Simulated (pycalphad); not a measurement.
Source of the numbers: pycalphad with the COST 507 light-alloy database (1999); pressure 1 atm. The data set is of 1999 and partly superseded. Kinetics are ignored, which matters at the lower temperatures.

**Y-1.3Cu (at.%): equilibrium cooling sequence**

| T (°C) | phases above | phases below |
|---|---|---|
| 1496.9 | liquid | bcc + liquid |
| 1478.8 | bcc + liquid | hcp + liquid |
| 796.8 | hcp + liquid | CUY + hcp |

Changes were sought between steps of 40 K, so a narrower field can be missed.

Database names, with the compositions (at.%) that they take in these runs: CUY: Y 50 Cu 50.
